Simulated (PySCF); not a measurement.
Gas-phase reaction: 2 BH3 + 3 C4H10 (n-butane) ⇌ 2 B(CH3)3 + 3 C2H6

Method: PySCF energies plus ideal-gas RRHO corrections (1 bar). S°(298 K) at PBE0/def2-TZVP differs from the NASA 1993 table for C4H10 (n-butane) (-9 J/mol/K); whether the harmonic model or the table's entry is off was not settled. † marks an energy on the PBE0/def2-TZVP geometry and frequencies; other levels use their own. MP2 freezes the core. 6-31G* has spherical d functions here. All species are closed-shell singlets. B3LYP is the form with VWN-RPA correlation. Methyl groups turn as free rotors in B(CH3)3. MP2 isn't extrapolated to the basis-set limit; its ΔH°(298 K) is -283.8 kJ in def2-SVP and -300.2 kJ in def2-TZVPP. The harmonic model lacks anharmonicity and excited electronic states, which grow with temperature; levels with a mode under 35 cm⁻¹ are left out. Internal rotation in C4H10 (n-butane), C2H6 is treated as a harmonic vibration of one conformer, which makes the entropy rough.

ΔH° and ΔS° at 298 K: B3LYP/6-31G* -288 kJ, 41 J/K; MP2/def2-SVP† -284 kJ, 40 J/K; PBE0/def2-SVP† -327 kJ, 40 J/K; PBE0/def2-TZVP -331 kJ, 40 J/K; r2SCAN/def2-TZVP† -342 kJ, 40 J/K.

Q: With the heat capacities included, give log10 K (1 bar) at 500, 600, 1400, 2000, 2500 K from B3LYP/6-31G*, MP2/def2-SVP†, PBE0/def2-SVP†, PBE0/def2-TZVP, r2SCAN/def2-TZVP†.

A: 
| T (K) | B3LYP/6-31G* | MP2/def2-SVP† | PBE0/def2-SVP† | PBE0/def2-TZVP | r2SCAN/def2-TZVP† |
|---|---|---|---|---|---|
| 500 | 32.2 | 31.7 | 36.2 | 36.6 | 37.8 |
| 600 | 27.1 | 26.7 | 30.5 | 30.8 | 31.8 |
| 1400 | 12.2 | 12.1 | 13.7 | 13.8 | 14.2 |
| 2000 | 8.6 | 8.6 | 9.7 | 9.8 | 10.1 |
| 2500 | 6.9 | 6.8 | 7.7 | 7.8 | 8.0 |
